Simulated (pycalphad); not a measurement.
Computed with pycalphad from the COST 507 light-alloy database (1999), at 1 atm. These are 1990s assessments: newer ones move some temperatures and phases. Diffusion is slow at the low end, where real alloys seldom reach equilibrium.

Molar enthalpy of Al-84Cu (at.%) in equilibrium (SER reference):

```tsv
T (K)	H (kJ/mol)	phases
2050	52.75	LIQUID
1950	49.52	LIQUID
1850	46.28	LIQUID
1750	43.05	LIQUID
1650	39.81	LIQUID
1550	36.57	LIQUID
1450	33.34	LIQUID
1400	31.72	LIQUID
1350	30.10	LIQUID
1300	17.32	FCC_A1
1250	15.82	FCC_A1
1150	12.85	FCC_A1
1050	9.90	FCC_A1
950	6.98	FCC_A1
850	4.09	FCC_A1
750	1.27	FCC_A1
650	-1.49	FCC_A1
550	-4.19	FCC_A1
```

Cooling from 1350 K to 1300 K, across the freezing range, releases 12.8 kJ/mol, or 222 J/g. The slope is 32 J/(mol K) in the liquid and 30 J/(mol K) just below the solidus, where it includes any heat of precipitation. Liquidus 1322 K, solidus 1312 K. Changes were sought between steps of 50 K, so a narrower field can be missed.

FCC_A1 is fcc.
